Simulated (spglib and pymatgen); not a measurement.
**Ca structure problem**

Space group P4₁2₁2 (No. 92); a = b = 4.561 Å, c = 16.031 Å, α = β = γ = 90.00°

```json
[
 {"atom": "Ca", "site": "8b", "symmetry": "1", "x": "0.5071", "y": "0.0166", "z": "0.0624"}
]
```

**Question.** List the spots of the zero-order Laue zone for the beam along [112].

**Answer.** one of each Friedel pair, out to 0.93 1/Å (kinematic intensities, thin crystal, no double diffraction; above 0.5 % of the strongest):

| hkl | g (1/Å) | d (Å) | I (%) |
|---|---|---|---|
| 1 -1 0 | 0.310 | 3.225 | 100 |
| 1 1 -1 | 0.316 | 3.162 | 0.6 |
| 2 0 -1 | 0.443 | 2.258 | 0.6 |
| 0 2 -1 | 0.443 | 2.258 | 0.6 |
| 2 -2 0 | 0.620 | 1.613 | 22 |
| 3 -1 -1 | 0.696 | 1.437 | 0.6 |
| 1 -3 1 | 0.696 | 1.437 | 0.6 |
| 3 -3 0 | 0.930 | 1.075 | 7.2 |

The structure is the DFT-relaxed one (GGA, GGA+U or r2SCAN) of Materials Project entry mp-1078638. Worked out with spglib and pymatgen to 0.01 Å.
